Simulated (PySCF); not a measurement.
Gas-phase reaction: CH2CF2 + 2 C = 2 C2HF

Computed with PySCF and rigid-rotor harmonic-oscillator thermochemistry at 1 bar. † marks an energy on the PBE0/def2-TZVP geometry and frequencies; other levels use their own. MP2 and CCSD(T) freeze the core. 6-31G* has spherical d functions here. Open shells (unrestricted): C (multiplicity 3); the rest are closed-shell singlets. Spin-orbit splitting is ignored; it lowers the true energy and changes the entropy of C. B3LYP is the form with VWN-RPA correlation. MP2 isn't extrapolated to the basis-set limit. CCSD(T) isn't extrapolated to the basis-set limit.

```
level                ΔH°(298 K), kJ
-------------------  --------------
B3LYP/6-31G*                   -840
BLYP/def2-TZVP†                -894
CCSD(T)/def2-TZVPP†            -826
HF/6-31G*                       ___
M06-2X/def2-TZVP†               ___
MP2/def2-SVP†                  -882
PBE0/def2-QZVP†                 ___
LDA/def2-TZVP†                  ___
ωB97X-V/def2-TZVP†             -847
```

Fill in the missing entries.


- HF/6-31G*, ΔH°(298 K), kJ: -475
- M06-2X/def2-TZVP†, ΔH°(298 K), kJ: -882
- PBE0/def2-QZVP†, ΔH°(298 K), kJ: -878
- LDA/def2-TZVP†, ΔH°(298 K), kJ: -1056
